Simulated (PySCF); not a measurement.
Gas-phase reaction: 2 Ga(CH3)3 + 2 C3H4 (propyne) = 2 GaH + 3 C4H8 (isobutene)

Method: PySCF energies plus ideal-gas RRHO corrections (1 bar). † marks an energy on the PBE0/def2-TZVP geometry and frequencies; other levels use their own. MP2 freezes the core. 6-31G* has spherical d functions here. All species are closed-shell singlets. B3LYP is the form with VWN-RPA correlation. Ga: all electrons, no relativistic terms. Methyl groups turn as free rotors in Ga(CH3)3. GaH: computed as isolated molecules; such fragments, hydroxides, amides, oligomers or adducts are transient or little studied in the gas. MP2 isn't extrapolated to the basis-set limit; its ΔH°(298 K) is 51.5 kJ in def2-SVP and 128.1 kJ in def2-TZVPP. The harmonic model lacks anharmonicity and excited electronic states, which grow with temperature; levels with a mode under 35 cm⁻¹ are left out. Internal rotation in C4H8 (isobutene) is treated as a harmonic vibration of one conformer, which makes the entropy rough.

ΔH° and ΔS° at 298 K: B3LYP/6-31G* -63 kJ, 61 J/K; M06-2X/def2-TZVP† 60 kJ, 63 J/K; MP2/def2-TZVPP† 128 kJ, 63 J/K.

With the heat capacities included, give log10 K (1 bar) at 500, 600, 1200, 1400, 2500 K from B3LYP/6-31G*, M06-2X/def2-TZVP†, MP2/def2-TZVPP†.


```tsv
T (K)	B3LYP/6-31G*	M06-2X/def2-TZVP†	MP2/def2-TZVPP†
500	9.6	-3.1	-10.2
600	8.4	-2.1	-8.1
1200	5.5	0.3	-2.7
1400	5.1	0.6	-1.9
2500	4.2	1.8	0.4
```
